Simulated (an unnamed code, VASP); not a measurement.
## Cross-check of MoWSeS3 (2H-MoS2 under 2H-WSSe, AA') between VASP and the unnamed code

Wanted: the spread between two codes on one cell, functional and k mesh. Of the first pair: The structure shown is the start of the unnamed-code relaxation below; VASP solves that cell, so the two are compared at the walk's first step.

Main program and level: unnamed code; plane waves, with VASP 6.6.1 beside it; PBE with D3(BJ).

## Step 1: Starting point

The cell holds 6 atoms: 3 S, 1 Mo, 1 Se and 1 W. Its edges and angles: a = 3.215 Å, b = 3.215 Å, c = 50.817 Å, α = 90.0°, β = 90.0°, γ = 120.0°. Vacuum lies along c.

## Step 2: unnamed code: relaxation, PBE with D3(BJ)

The unnamed code runs on its default PAW (the set named soft_2) files.

The two programs are compared at the cell with which this relaxation starts, whose forces are those of its first step.

File input.yaml:

```yaml
crystal:
  lattice:
    - [3.215, 0.0, 0.0]
    - [-1.6075, 2.7842716732, 0.0]
    - [0.0, 0.0, 50.8174105485]
  atoms:
    - { symbol: S, position: [0.3333333333, 0.6666666667, 0.4024211344] }
    - { symbol: Mo, position: [0.0, 0.0, 0.4345223149] }
    - { symbol: S, position: [0.3333333333, 0.6666666667, 0.4666234954] }
    - { symbol: Se, position: [0.0, 0.0, 0.5266422954] }
    - { symbol: W, position: [0.3333333333, 0.6666666667, 0.5642420061] }
    - { symbol: S, position: [0.0, 0.0, 0.5975788656] }
  periodic: [true, true, false]
kpoints:
  mp_grid: { grid: [12, 12, 1] }
hamiltonian:
  xc: pbe
  dispersion: d3bj
scf:
  occupations: { method: fermi_dirac, width: 0.05 }
  convergence: { dr2_threshold: 1.0e-09 }
relax:
  f_tol: 0.004
  max_steps: 90
  cell: {}
output:
  write_potential: true
  write_density: true
  volumetric_format: npy
```

On the command line:

```sh
dft run input.yaml --threads 2 --pin off --max-ram 3072MiB --backend cpu --events-out ev --progress --plain --runs-dir out
```

Numbers of over 12 decimals in the logs are rounded to 6 here.

What it wrote:

```text
Warning: relax.cell: scf.convergence.dr2_threshold = 1e-9 eV is looser than the 1.51246557893e-10 eV advised for a relaxation that steers and ends on the stress (1e-10 eV for each atom of the cell: 6, times the square of relax.cell.stress_2d_tol = 0.05 N/m over 19.9 Å (the atoms' height at the walk's start and 5 Å past either face), 2.510e-2 GPa, over a crystal's default 0.05). What an SCF threshold leaves in a stress goes as its square root, and in the free energy as the threshold itself, and one threshold admits the most on a small cell: [figures from the program's tests cut] Set scf.convergence.dr2_threshold to 1.51246557893e-10 eV or tighter. [rest of the remark cut]
Engine: dft, x86_64-unknown-linux-gnu
Pseudopotentials: kind: paw
Pseudopotential: S, paw, valence charge 6, recommended cutoff 420 eV (normal), S.paw
Pseudopotential: Mo, paw, valence charge 14, recommended cutoff 420 eV (normal), Mo.paw
Pseudopotential: Se, paw, valence charge 16, recommended cutoff 420 eV (normal), Se.paw
Pseudopotential: W, paw, valence charge 14, recommended cutoff 420 eV (normal), W.paw
Functional definition: PBE
  parameter kappa = 0.804
  parameter beta = 0.066725
  exchange = pbe_x(kappa = kappa, mu = beta*pi^2/3)
  correlation = pbe_c(beta = beta)
Crystal: 6 atoms, lattice volume = 454.889 Å³
Basis set: ecut = 420 eV, 9001 PW (Γ), exchange–correlation on 48×48×720 points (8 copies of the dense FFT grid, shifted against one another)
Bands: 38, of which v1, the nominal top of the filled ones, is band 31 counted from 1 (30 counted from 0)
Symmetry: 6 space group operations
Space group: P3m1 (ITA 156), of the structure as read, at distance tolerance 7.7e-5 Å
k-points: 19 of 144 (time reversal used)
Non-local potential: S, projectors of the file, l = 0: 2, l = 1: 2, l = 2: 2
Non-local potential: Mo, projectors of the file, l = 0: 3, l = 1: 2, l = 2: 2, l = 3: 1
Non-local potential: Se, projectors of the file, l = 0: 2, l = 1: 2, l = 2: 3, l = 3: 1
Non-local potential: W, projectors of the file, l = 0: 3, l = 1: 2, l = 2: 2, l = 3: 1
PAW form: soft (Blöchl's): semilocal exchange-correlation on the pseudo side does not see the compensation charge
PAW one-centre angular grid: S, 110 points (default); XC on 64 Gauss nodes
PAW one-centre angular grid: Mo, 590 points (default); XC on 64 Gauss nodes
PAW one-centre angular grid: Se, 590 points (default); XC on 64 Gauss nodes
PAW one-centre angular grid: W, 590 points (default); XC on 64 Gauss nodes
Initial density: superposition of atomic densities (neutral atoms: chi_scale 0, normalization atom), corrected by the library's trained network
Initial wavefunctions: pseudopotential atomic-orbital guess
Functional: x = pbe(κ = 0.804, μ = 0.219515), c = pbe(β = 0.066725)
SCF iter   1: F=—  HF=-23522.422264 eV  |F-HF|=—  |Δ(HF+E_count)|=         —  Δρ=2.85e-3  dr2=7.75e-2  ethr=1.77e-3  ⟨swp⟩=15.4  Hψ=5002  notcnv=0
preconditioner: auto → Resta (q_TF=auto, 1.957 Å⁻¹)  ε∞=2.9  [insulator: Δε(μ)=1.116 eV  Ē_g=7.611 eV  σ=0.050 eV  W_gap=1.00  n_scr=30 (ndim 8)  ℏωp=10.4 eV  f_vac=0.733  D(μ)=0.00/eV (n_scr^D=0)  ε∞_Penn≈2.9  vacuum switching on, ρ_ref=4.2e-3 e/Å³]
SCF iter   2: F=—  HF=-23522.419893 eV  |F-HF|=—  |Δ(HF+E_count)|=   2.37e-3  Δρ=1.86e-3  dr2=3.71e-2  ethr=1.25e-4  ⟨swp⟩=3.1  Hψ=1683  notcnv=0  defer=27
SCF iter   3: F=—  HF=-23522.421815 eV  |F-HF|=—  |Δ(HF+E_count)|=   1.92e-3  Δρ=1.42e-3  dr2=4.19e-2  ethr=5.98e-5  ⟨swp⟩=3.4  Hψ=1385  notcnv=0  defer=25
SCF iter   4: F=—  HF=-23522.419400 eV  |F-HF|=—  |Δ(HF+E_count)|=   2.42e-3  Δρ=5.46e-4  dr2=3.58e-3  ethr=5.98e-5  ⟨swp⟩=2.4  Hψ=1063  notcnv=0  defer=15
SCF iter   5: F=—  HF=-23522.419461 eV  |F-HF|=—  |Δ(HF+E_count)|=   6.10e-5  Δρ=2.94e-4  dr2=8.09e-4  ethr=5.78e-6  ⟨swp⟩=3.1  Hψ=1208  notcnv=0  defer=15
SCF iter   6: F=—  HF=-23522.419529 eV  |F-HF|=—  |Δ(HF+E_count)|=   6.83e-5  Δρ=1.31e-4  dr2=1.42e-4  ethr=1.30e-6  ⟨swp⟩=2.9  Hψ=1134  notcnv=0  defer=14
SCF iter   7: F=—  HF=-23522.419549 eV  |F-HF|=—  |Δ(HF+E_count)|=   2.01e-5  Δρ=6.27e-5  dr2=1.05e-4  ethr=2.29e-7  ⟨swp⟩=3.3  Hψ=1275  notcnv=0  defer=14
SCF iter   8: F=—  HF=-23522.419541 eV  |F-HF|=—  |Δ(HF+E_count)|=   8.22e-6  Δρ=1.60e-5  dr2=2.41e-6  ethr=1.69e-7  ⟨swp⟩=2.3  Hψ=887  notcnv=0  defer=14
SCF iter   9: F=—  HF=-23522.419500 eV  |F-HF|=—  |Δ(HF+E_count)|=   4.07e-5  Δρ=8.35e-6  dr2=5.14e-7  ethr=3.88e-9  ⟨swp⟩=3.7  Hψ=1669  notcnv=0  defer=14
[...]
SCF iter  11: F=-23523.025592 eV  HF=-23523.025592 eV  |F-HF|=9.46e-10  |Δ(HF+E_count)|=  9.46e-10  Δρ=2.18e-7  dr2=1.69e-10  ethr=1.61e-12  ⟨swp⟩=12.7  Hψ=5908  notcnv=0
SCF 5 converged in 11 iterations: F = -23523.025592 eV  dr2 = 1.69e-10
relax step   5: F+E_penalty+E_count = -23523.02559160 eV  Δ(F+E_penalty+E_count) = -9.238e-6 eV  max|allowed force component| = 1.015e-2 eV/Å  Δτ_max = 0.0137 Å  P = -0.019 N/m  Ω = 446.606 Å³  energy of the carried Pulay correction = +2.620e-4 eV  fix = [c, alpha, beta]  reactions: c -0.000 N/m  (11 SCF iters, accepted)
[...]
relax step   6: F+E_penalty+E_count = -23523.02564695 eV  Δ(F+E_penalty+E_count) = -5.535e-5 eV  max|allowed force component| = 1.212e-3 eV/Å  Δτ_max = 0.0057 Å  P = +0.004 N/m  Ω = 446.522 Å³  energy of the carried Pulay correction = +2.647e-4 eV  fix = [c, alpha, beta]  reactions: c +0.000 N/m  (10 SCF iters, accepted)
[...]
relax step   7: F+E_penalty+E_count = -23523.02534603 eV  Δ(F+E_penalty+E_count) = +3.009e-4 eV  max|allowed force component| = 1.236e-3 eV/Å  Δτ_max = 0.0000 Å  P = +0.007 N/m  Ω = 446.522 Å³  fix = [c, alpha, beta]  reactions: c +0.000 N/m  stress off target by 7.36e-3 N/m on what of the cell is left free  SCF on the basis re-selected at this cell (its energy is not comparable with the rows above)  (5 SCF iters)
basis re-selected at this cell: Δ(F+E_penalty+E_count) = +3.009e-4 eV, ΔP = +0.003 N/m vs the last step (what re-selecting the basis moved, of the pressure what is left beyond the Pulay correction that the steps carried, after the strain that the cell walked since its last selection, with what the two solves' SCF thresholds leave and, on support functions, any second-order correction that the steps lacked; it is no m [...]
SCF converged after 5 iterations
Free energy (F): -23523.025346 eV
Harris-Foulkes:  -23523.025346 eV  (|F-HF|=3.49e-10)
Internal energy: -23523.025338 eV  (E = F + TS)
E sigma→0 (E₀):  -23523.025342 eV
Entropy (-TS):   -0.000008 eV (-0.001 meV/atom)
Fermi energy:    -5.019802 eV
--- Per-component energies (eV) ---
  E_band       = -1728.724415
  E_kinetic    = 1334.813759
  E_local      = -366938.955928  (includes V_loc(G=0)·N_el)
  E_nonlocal   = -367.219520
  E_hartree    = 182569.388223
  E_xc         = -848.238280
  E_vxc        = -831.422346  (∫ρ·V_xc dr)
  E_paw        = -15475.795369  (= ΣΔE_a)
  E_vpaw       = -64.711056  (= ΣTr[D̂ρ^β])
  E_aug_tail   = -0.000618  (compensation charges beyond the density's cutoff)
  E_ewald      = 176205.278437
  E_disp       = -2.296042  (pairwise vdW)
  E_smearing   = -0.000008  (= −TS)
  E_closure    = -0.000000  (closes the sum)
  Σ components = -23523.025346   (vs F -23523.025346, Δ=0.00e0)
--- Forces (eV/Å), atoms counted from 1 ---
  atom   1  S      0.00000000     0.00000000     0.00070150
  atom   2  Mo     0.00000000     0.00000000     0.00016027
  atom   3  S     -0.00000000     0.00000000     0.00050914
  atom   4  Se     0.00000000    -0.00000000    -0.00101258
  atom   5  W      0.00000000     0.00000000    -0.00123612
  atom   6  S      0.00000000    -0.00000000     0.00087514
  max |Σ_I F_I| component: 2.65e-6 eV/Å
--- 2D stress c σ (N/m, compression-positive) ---
        0.007360       0.000000      -0.000000
        0.000000       0.007360       0.000000
       -0.000000       0.000000       0.000000
  P = ½ c Tr σ = 0.0074 N/m
--- Band table (eV; the first three rows and the last of 19) ---
  k-point 0: bands = [... 27 lower, -6.5539, -6.5539, -6.1124, -5.4701, -3.5073, -3.5073, -3.2480, -3.2480, ... 3 higher]
  k-point 1: bands = [... 27 lower, -6.7151, -6.6252, -6.1119, -5.5813, -3.6231, -3.4728, -3.3741, -3.3193, ... 3 higher]
  k-point 2: bands = [... 27 lower, -6.9879, -6.7948, -6.4000, -5.8990, -3.8773, -3.6606, -3.6386, -3.0489, ... 3 higher]
  k-point 18: bands = [... 27 lower, -8.2923, -7.8688, -6.2891, -5.4502, -4.6109, -3.4640, -3.3051, -2.7414, ... 3 higher]
  the weakly bound empty levels are not read free of the cell's end (no_gap_told)
--- Relaxed structure (6 steps of the walk, 6 accepted, 1 SCFs on fresh bases) ---
  F+E_penalty+E_count = -23523.02534603 eV   max|allowed force component| = 1.236e-3 eV/Å   (the final SCF, on the basis selected at the relaxed cell)
  cell:  # Å, volume = 446.5221 Å³
    - [3.185297, 0, 0]
    - [-1.592648, 2.758548, 0]
    - [0, 0, 50.8174105485]
  atoms:
    - { symbol: S, position: [0.333333, 0.666667, 0.407009] }
    - { symbol: Mo, position: [3.641209744918634e-18, -2.7755575615628914e-17, 0.437635] }
    - { symbol: S, position: [0.333333, 0.666667, 0.468239] }
    - { symbol: Se, position: [1.9248401652837513e-19, -2.7755575615628907e-17, 0.526807] }
    - { symbol: W, position: [0.333333, 0.666667, 0.560867] }
    - { symbol: S, position: [-7.142355985636824e-18, -2.7755575615628907e-17, 0.591474] }
```

Elapsed: 6.3 min, on 2 threads of Intel Xeon at 2.50GHz (Skylake/Cascade Lake), shared host; peak memory 0.84 GiB.

In the SCF lines HF is the Harris–Foulkes energy and dr2 the Hartree energy of the density residual, in eV; the loop may stop once dr2 is under the threshold and the program's other checks hold. Hψ counts applications of the Hamiltonian.

## Step 3: VASP: single point, PBE with D3(BJ), start cell, pair 1

The same cell, functional, mesh and smearing now go to VASP, with its own data sets.

Lines of VASP's logs that name or quote its potential files are left out.

File INCAR:

```
SYSTEM = MoWSeS3
PREC = Accurate
ENCUT = 520
EDIFF = 1E-06
NELM = 120
ISMEAR = -1
SIGMA = 0.05
LREAL = .FALSE.
ALGO = Normal
GGA = PE
IVDW = 12
NBANDS = 28
LASPH = .TRUE.
LORBIT = 11
LWAVE = .FALSE.
LCHARG = .FALSE.
ISIF = 2
LDIPOL = .TRUE.
IDIPOL = 3
DIPOL = 0.5 0.5 0.499
LVHAR = .TRUE.
GGA_COMPAT = .FALSE.
EFERMI = MIDGAP
NELMDL = -8
KPAR = 2
```

File POSCAR:

```
MoWSeS3
1.0
    3.2150000000      0.0000000000      0.0000000000
   -1.6075000000      2.7842720000      0.0000000000
    0.0000000000      0.0000000000     50.8174110000
S Mo Se W
3 1 1 1
Direct
    0.3333332735      0.6666665469      0.4024211308
    0.3333332735      0.6666665469      0.4666234964
    0.0000000000      0.0000000000      0.5975788692
    0.0000000000      0.0000000000      0.4345223136
    0.0000000000      0.0000000000      0.5266422959
    0.3333332735      0.6666665469      0.5642420075
```

File KPOINTS:

```
Automatic mesh
0
Gamma
12 12 1
0 0 0
```

PAW data sets: S, Mo_sv, Se and W (PBE family, release 64).

On the command line:

```sh
mpirun -np 2 vasp_std
```

What it wrote:

```text
[banner, memory and clock lines left out]
running    2 mpi-ranks, on    1 nodes
 distrk:  each k-point on    1 cores,    2 groups
 distr:  one band on    1 cores,    1 groups

 POSCAR found type information on POSCAR S MoSeW
 POSCAR found :  4 types and       6 ions
 LDA part: xc-table for (Slater+PW92), standard interpolation
|                                                                             |
|           W    W    AA    RRRRR   N    N  II  N    N   GGGG   !!!           |
|           W    W   A  A   R    R  NN   N  II  NN   N  G    G  !!!           |
|           W    W  A    A  R    R  N N  N  II  N N  N  G       !!!           |
|           W WW W  AAAAAA  RRRRR   N  N N  II  N  N N  G  GGG   !            |
|           WW  WW  A    A  R   R   N   NN  II  N   NN  G    G                |
|           W    W  A    A  R    R  N    N  II  N    N   GGGG   !!!           |
|                                                                             |
|     One of the lattice vectors is very long (>50 A), but AMIN is rather     |
|     large. This can spoil convergence since charge sloshing might occur     |
|     along the long lattice vector. If problems with convergence are         |
|     observed, try to decrease AMIN to a smaller value (e.g. 0.01).          |
|     Note: This warning only applies if the self-consistency cycle is        |
|     used.                                                                   |
|                                                                             |

 POSCAR, INCAR and KPOINTS ok, starting setup
 FFT: planning ... GRIDC
 FFT: planning ... GRID_SOFT
 FFT: planning ... GRID
 WAVECAR not read
 entering main loop
       N       E                     dE             d eps       ncg     rms          rms(c)
DAV:   1     0.314053579081E+03    0.31405E+03   -0.18677E+04  1368   0.118E+03
DAV:   2    -0.704769221497E+01   -0.32110E+03   -0.31232E+03  1540   0.239E+02
DAV:   3    -0.460156802062E+02   -0.38968E+02   -0.38747E+02  1312   0.826E+01
DAV:   4    -0.469816173912E+02   -0.96594E+00   -0.95752E+00  1488   0.144E+01
DAV:   5    -0.470114716952E+02   -0.29854E-01   -0.29726E-01  1580   0.238E+00
DAV:   6    -0.470121672329E+02   -0.69554E-03   -0.69483E-03  1524   0.358E-01
DAV:   7    -0.470121901931E+02   -0.22960E-04   -0.22955E-04  1608   0.612E-02
DAV:   8    -0.470121911226E+02   -0.92948E-06   -0.92887E-06  1348   0.106E-02    0.287E+01
DAV:   9    -0.449080319857E+02    0.21042E+01   -0.20665E+01  1292   0.232E+01    0.129E+01
DAV:  10    -0.445990905850E+02    0.30894E+00   -0.13720E+01  1244   0.189E+01    0.834E+00
DAV:  11    -0.439249196876E+02    0.67417E+00   -0.22929E+00  1264   0.870E+00    0.244E+00
DAV:  12    -0.439366589271E+02   -0.11739E-01   -0.38449E-01  1468   0.273E+00    0.125E+00
DAV:  13    -0.439228056481E+02    0.13853E-01   -0.59615E-02  1464   0.127E+00    0.530E-01
DAV:  14    -0.439211270852E+02    0.16786E-02   -0.11921E-02  1360   0.660E-01    0.202E-01
[...]
DAV:  23    -0.439209090055E+02   -0.37623E-04   -0.20852E-06   944   0.468E-03    0.267E-03
DAV:  24    -0.439209311128E+02   -0.22107E-04   -0.44292E-07   880   0.231E-03    0.170E-03
DAV:  25    -0.439209482156E+02   -0.17103E-04   -0.36788E-07   872   0.204E-03    0.973E-04
DAV:  26    -0.439209571284E+02   -0.89129E-05   -0.13762E-07   796   0.123E-03    0.473E-04
DAV:  27    -0.439209627515E+02   -0.56231E-05   -0.12828E-07   832   0.878E-04    0.425E-04
DAV:  28    -0.439209646124E+02   -0.18609E-05   -0.31623E-08   740   0.517E-04    0.348E-04
DAV:  29    -0.439209657134E+02   -0.11009E-05   -0.14966E-08   704   0.335E-04    0.248E-04
DAV:  30    -0.439209665832E+02   -0.86986E-06   -0.21966E-08   724   0.364E-04
   1 F= -.46086178E+02 E0= -.46086164E+02  d E =-.265756E-04
```

(Continued in part 2 of 2.)

[Lines on the potential files, build, host, timing and source positions are cut from VASP's logs without a mark.]

[Logs are printed without paths, hosts, clocks, repeated set-up lines and the standing remarks that a program may print on its own settings, such as how far it seeks lower states.]

[Hosts, paths, dates, database ids (printed as entryN), source tags and the programs' standing remarks are cut or masked in the printed files.]

[VASP runs that did not converge can be left out without a line of their own.]
